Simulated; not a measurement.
Run on Fe (Im-3m, 1 atom in the cell): relaxation of cell and atoms.

Computed with PBE (plane waves, PAW).

The change in words: atoms on their sites; basis.ecutwfc: 420 eV → 505 eV; relax: default → cell and atoms. Reference geometry:
```yaml
crystal:
  lattice:
    - [-1.43070, 1.43070, 1.43070]
    - [1.43070, -1.43070, 1.43070]
    - [1.43070, 1.43070, -1.43070]
  atoms:
    - { symbol: Fe, position: [0.00000, 0.00000, 0.00000], spin: 2.5 }
```
(The spins are starting values, not results.)

Reference input (self-consistent single point, DFT, PBE, plane waves, default PAW files): basis.ecutwfc = 420 eV; kpoints.mp_grid.grid = 16 16 16; hamiltonian.xc = pbe; hamiltonian.pseudopotentials = {kind: paw} (the program's default PAW files); magnetization.spin_polarized = true; scf.occupations.method = gaussian; scf.occupations.width = 0.1 eV. This run's input differs from it in these lines:

Input for the program:
```diff
@@ -8,3 +8,3 @@
 basis:
-  ecutwfc: 420.0
+  ecutwfc: 505.0
 kpoints:
@@ -22,2 +22,4 @@
     width: 0.1
+relax:
+  cell: {}
 output:
```

Output (repeated stretches shortened):

```
   [... SCF lines of the steps left out ...]
relax step   1: F+E_penalty+E_count = -4480.48190530 eV  Δ(F+E_penalty+E_count) = +0.000e0 eV  max|allowed force component| = 0.000e0 eV/Å  Δτ_max = 0.0000 Å  P = -5.025 GPa  Ω = 11.714 Å³  (12 SCF iters, dr2 threshold 1.00e-7 eV, accepted)
relax step   2: F+E_penalty+E_count = -4480.48643630 eV  Δ(F+E_penalty+E_count) = -4.531e-3 eV  max|allowed force component| = 0.000e0 eV/Å  Δτ_max = 0.0000 Å  P = -2.219 GPa  Ω = 11.519 Å³  energy of the carried Pulay correction = +1.315e-4 eV  (8 [...]
relax step   3: F+E_penalty+E_count = -4480.48762741 eV  Δ(F+E_penalty+E_count) = -1.191e-3 eV  max|allowed force component| = 0.000e0 eV/Å  Δτ_max = 0.0000 Å  P = -0.094 GPa  Ω = 11.369 Å³  energy of the carried Pulay correction = +2.350e-4 eV  (7 [...]
relax step   4: F+E_penalty+E_count = -4480.48763404 eV  Δ(F+E_penalty+E_count) = -6.632e-6 eV  max|allowed force component| = 0.000e0 eV/Å  Δτ_max = 0.0000 Å  P = -0.001 GPa  Ω = 11.363 Å³  energy of the carried Pulay correction = +2.395e-4 eV  (6 [...]
relax step   5: F+E_penalty+E_count = -4480.48741377 eV  Δ(F+E_penalty+E_count) = +2.203e-4 eV  max|allowed force component| = 0.000e0 eV/Å  Δτ_max = 0.0000 Å  P = -0.017 GPa  Ω = 11.363 Å³  stress off target by 1.67e-2 GPa  SCF on the basis [...]
basis re-selected at this cell: Δ(F+E_penalty+E_count) = +2.203e-4 eV, ΔP = -0.016 GPa vs the last step
the relaxation's final electronic state is not compared with the one that a single-point calculation of its input finds at the relaxed geometry …
Magnetization: 2.1799 μB (9.0899 up, 6.9101 down)
Absolute magnetization: 2.2912 μB (∫|ρ↑−ρ↓|, with the PAW one-centre terms)
Spin contamination: 0.0364 ħ² per cell (⟨S²⟩ above its minimum at these occupations)
Per-site moments (μB) at R_I (Å): [(2.2241120523622926, 1.0118652307471159)]
Free energy (F): -4480.487414 eV
   [... lines left out ...]
Fermi energy:    18.547518 eV
   [... lines left out ...]
to start a new deck from the relaxed geometry:
  cell:  # Å, volume = 11.3625 Å³
    - [-1.4162440323768972, 1.4162440323768972, 1.4162440323768972]
    - [1.4162440323768972, -1.4162440323768972, 1.4162440323768972]
    - [1.4162440323768972, 1.4162440323768972, -1.4162440323768972]
  atoms:
    - { symbol: Fe, position: [0.0, 0.0, 0.0] }
```

The run converged. 

Summary of the result:
| Quantity | Value |
|---|---|
| Free energy E − TS (on the zero of these files) | -4480.4874 eV |
| Fermi level (on the code's own zero) | 18.55 eV |
| Pressure | -0.02 GPa |
| Size of the cell's spin moment | 2.18 μB |
| Final cell | a = b = c = 2.453 Å, α = β = γ = 109.47° |
| Final volume per atom | 11.36 Å³ |
| Relaxation steps | 5 |

The starting cell has typed, rounded lattice constants, without a prior relaxation at this level. Its lattice was rescaled by up to half a per cent. With one magnetic atom in the cell only a parallel order is possible. The relaxation keeps the symmetry of its start, so its end need not be a minimum. The program's pressure includes its estimate of the finite-basis (Pulay) stress.

Cost on one core of a shared machine: roughly 40 s.
